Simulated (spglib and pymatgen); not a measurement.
The cell below is in an arbitrary setting: basis, origin, orientation and order of atoms are not standard.

```xyz
17
Lattice="28.5264 -5.2103 -16.2233 -13.5458 5.5352 8.4320 -12.3612 1.6150 12.9085" Properties=species:S:1:pos:R:3 pbc="T T T"
Al    12.0401    -1.8529    -1.9294
Al    15.2576    -2.0766    -7.0883
Al     8.3919    -1.1341    -0.3345
Al    18.9058    -2.7954    -8.6832
Al     2.8418     1.7332    -0.4662
Al   -10.7656     2.4254    10.0079
Al     9.5368    -1.1446    -2.8022
Al   -11.3866     4.4806     7.6610
Al    -3.3880     2.3353     7.9767
Al   -17.6164     5.0827    16.1039
Ba    11.8299    -1.4013    -5.5898
Ba   -13.0582     2.6819    12.7952
Ba    -6.3912     1.7786     6.1283
Ba    -2.9857     1.1076     4.6395
Ba     1.7570     0.1731     2.5661
Ba     5.1625    -0.4978     1.0773
Ba     5.5662    -0.1672    -2.8514
```

What is the symmetry of this crystal? Give space group, standard cell and sites.

Trigonal, point group -3m, Pearson symbol hR17; the primitive cell holds 17 atoms. Sites, in one of the equivalent choices of origin:

Space group R-3m, hexagonal axes (No. 166); a = b = 6.0671 Å, c = 49.5643 Å, α = β = 90.00°, γ = 120.00°

```csv
atom,site,symmetry,x,y,z
Ba,6c,3m,0.0000,0.0000,0.1293
Ba,6c,3m,0.0000,0.0000,0.0531
Ba,3b,-3m,0.0000,0.0000,0.5000
Ba,6c,3m,0.0000,0.0000,0.3599
Al,6c,3m,0.0000,0.0000,0.2832
Al,6c,3m,0.0000,0.0000,0.2015
Al,18h,.m,0.0162,0.5081,0.0913
```

The structure is the DFT-relaxed one (GGA, GGA+U or r2SCAN) of Materials Project entry mp-570400. By spglib and pymatgen, symprec 0.01 Å.
